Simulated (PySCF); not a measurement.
Computed with PBE-D3(BJ)/def2-TZVP // B3LYP-D3(BJ)/def2-TZVP run with PySCF 2.14.0. Isolated molecules, 0 K electronic values unless said otherwise. One relaxed conformer stands for a flexible species; it need not be the lowest. 

Reference species (SMILES): `O=C1OC1` (neutral, multiplicity 1).

```yaml
HOMO–LUMO gap: 5.47 eV
LUMO: -1.27 eV
```

Changed species: `C(=O)=CO`.

### Question
Predict the effect on the HOMO–LUMO gap and LUMO.

### Answer
the HOMO–LUMO gap decreases by 2.70 eV, to 2.77 eV; the LUMO falls by 1.40 eV, to -2.67 eV.
